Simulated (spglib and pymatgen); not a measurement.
This cell was written in a non-standard basis with a shifted origin.

```yaml
crystal:
  lattice:
    - [-2.70500, 1.68812, -5.51141]
    - [-1.30891, 4.01542, -3.03174]
    - [2.96837, -2.14195, 0.33908]
  atoms:
    - { symbol: Hg, position: [0.22798, 0.16448, 0.60156] }
    - { symbol: Ho, position: [0.72798, 0.16448, 0.60156] }
```

Problem. Determine the space group and list the independent atoms.

Solution. Cubic, point group m-3m, Pearson symbol cP2, CsCl type structure; the primitive cell holds 2 atoms. Sites, in one of the equivalent choices of origin:

Space group Pm-3m (No. 221); a = b = c = 3.6762 Å, α = β = γ = 90.00°

```
atom  site  symmetry       x       y       z
----  ----  --------  ------  ------  ------
Ho      1b      m-3m  0.5000  0.5000  0.5000
Hg      1a      m-3m  0.0000  0.0000  0.0000
```

Structure: Materials Project mp-1092, relaxed with DFT. By spglib and pymatgen, symprec 0.01 Å.
